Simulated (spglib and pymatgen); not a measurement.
Lu$_{3}$Ge$_{3}$Ru$_{2}$ structure problem

Lu$_{3}$Ge$_{3}$Ru$_{2}$: orthorhombic, a = 4.2330 Å, b = 10.6306 Å, c = 13.7341 Å, α = 90.00°, β = 90.00°, γ = 90.00°.

Question: Compute d for (-1 3 -1) and (-1 1 3) and their interplanar angle.

Answer: d(-1 3 -1) = 2.665 Å, d(-1 1 3) = 2.983 Å, angle between normals 58.1°; both lie in the zone [521].

Question: Give the spacings of the planes (-1 -1 2) and (1 2 -1) and the angle between them.

Answer: d(-1 -1 2) = 3.413 Å, d(1 2 -1) = 3.219 Å, angle between normals 157.5°; both lie in the zone [-3 1 -1].

Question: Give the spacings of the planes (3 0 -2) and (2 0 -1) and the angle between them.

Answer: d(3 0 -2) = 1.382 Å, d(2 0 -1) = 2.092 Å, angle between normals 2.9°; both lie in the zone [0 -1 0].

Structure: Materials Project mp-1188368, relaxed with DFT. Worked out with spglib and pymatgen to 0.01 Å.
